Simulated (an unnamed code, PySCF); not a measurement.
Si(H)2(I)2 anion (H₂I₂Si), SMILES I[SiH2]I (connectivity only; charge and spin as stated), charge -1, multiplicity 2. Atoms are numbered in the order given.

```xyz
5

Si     0.0000     0.0000    -0.3129
I      2.6696     0.0000     0.2088
I     -2.6696     0.0000     0.2088
H      0.0000     1.1975    -1.2210
H      0.0000    -1.1975    -1.2210
```
Charge -1, spin multiplicity 2.

Geometry: PBE0-D3(BJ)/def2-SVPD. The spin state was assumed, not searched. The isomer is the one that the SMILES or the coordinates give; other isomers of the formula were not compared. The def2 effective core potentials stand for the cores of I; spin–orbit coupling is left out.

Two levels are set side by side: PBE-D3(BJ)/def2-SVPD (unnamed code) and PBE0-D3(BJ)/def2-SVPD (unnamed code). Each level has its own optimised geometry; the coordinates shown are those of the second. Frequencies come from the Hessian of PySCF at each geometry. Differences are taken from unrounded values.

```csv
quantity,PBE0-D3(BJ),PBE-D3(BJ),PBE-D3(BJ) minus PBE0-D3(BJ)
mean bond length (Å),2.112,2.130,0.019
bond Si1–I2 (Å),2.720,2.743,0.023
bond Si1–I3 (Å),2.720,2.743,0.023
bond Si1–H4 (Å),1.503,1.517,0.014
bond Si1–H5 (Å),1.503,1.517,0.014
highest harmonic wavenumber (cm⁻¹),2173,2086,-87
mean harmonic wavenumber (cm⁻¹),808,773,-34
zero-point energy (kcal/mol),10.39,9.95,-0.44
```

GGA bonds tend to be longer and softer than those of functionals with exact exchange. Differences between two approximate levels are no errors against the true value.
